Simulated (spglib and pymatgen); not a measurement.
**EuAl2Ge in Pnma**

Space group Pnma (No. 62); a = 7.229 Å, b = 4.279 Å, c = 11.192 Å, α = 90.00°, β = 90.00°, γ = 90.00°

```
atom  site  symmetry       x       y       z
----  ----  --------  ------  ------  ------
Eu      4c       .m.  0.3548  0.2500  0.3605
Al      4c       .m.  0.0276  0.7500  0.3437
Al      4c       .m.  0.3501  0.2500  0.0631
Ge      4c       .m.  0.1733  0.7500  0.1416
```

The cell is strained by +3 % along [001]; perpendicular directions and fractional coordinates are kept.

Question: Give the symmetry of the changed crystal and its independent sites.

Answer: Orthorhombic, point group mmm (order 8, from 8), Pearson symbol oP16. Sites in one of the equivalent settings:

Space group Pnma (No. 62); a = 7.2291 Å, b = 4.2785 Å, c = 11.5278 Å, α = β = γ = 90.00°

```tsv
atom	site	symmetry	x	y	z
Eu	4c	.m.	0.3548	0.2500	0.3605
Al	4c	.m.	0.0276	0.7500	0.3437
Al	4c	.m.	0.3501	0.2500	0.0631
Ge	4c	.m.	0.1733	0.7500	0.1416
```

The structure is the DFT-relaxed one (GGA, GGA+U or r2SCAN) of Materials Project entry mp-1190090. Worked out with spglib and pymatgen to 0.01 Å.
